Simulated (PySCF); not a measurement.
Gas-phase reaction: 3 GeF₄ + CF = 3 GeF₃ + CF₄

Energies from PySCF, thermal terms from the rigid-rotor harmonic-oscillator model, ideal gas at 1 bar. † marks an energy on the PBE0/def2-TZVP geometry and frequencies; other levels use their own. CCSD(T) freezes the core. Open shells (unrestricted): CF (multiplicity 2), GeF₃ (multiplicity 2); the rest are closed-shell singlets. Spin-orbit splitting is ignored; it lowers the true energy and changes the entropy of CF. Ge: all electrons, no relativistic terms. GeF₃: computed as isolated molecules; such fragments, hydroxides, amides, oligomers or adducts are transient or little studied in the gas. CCSD(T) isn't extrapolated to the basis-set limit.

PBE/def2-TZVP† gives ΔH°(298 K) = 74 kJ.

Problem. What do r2SCAN/def2-TZVP†, CCSD(T)/def2-TZVPP†, PBE/def2-SVP give?

Solution. r2SCAN/def2-TZVP†: 122 kJ; CCSD(T)/def2-TZVPP†: 226 kJ; PBE/def2-SVP: 20 kJ. For scale, ΔH°(298 K) is 74 kJ at this level, 149 kJ at ωB97M-V/def2-TZVP†, and runs from -318 to 226 kJ over the 20 levels computed.
